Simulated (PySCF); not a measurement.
Computed IR spectrum (relative IR intensity) of a molecule C₂H₄BF₃. The structure is a stationary point at r2SCAN-D4/def2-SVP. Other conformers were not sampled. Level of theory: r2SCAN-D4/def2-SVP run with PySCF 2.14.0. No scaling factor is applied to the harmonic values.

Lines under 2 % of the strongest are left out, and lines within 2 cm⁻¹ are merged.

ν (cm⁻¹): 518 (vw), 533 (vw), 582 (w), 872 (w), 919 (m), 1033 (w), 1095 (vs), 1123 (vs), 1174 (s), 1289 (m), 1369 (w), 1402 (w), 1438 (vw), 2638 (s), 2987 (vw), 3103 (vw) (against the strongest line: vs over 80 %, s over 45 %, m over 15 %, w over 4 %, vw less)…

Problem. Which structure fits?
A) CBC(F)(F)F
B) FCB(F)CF
C) C[C@H](F)B(F)F
D) CB(F)C(F)F

Solution. A, CBC(F)(F)F
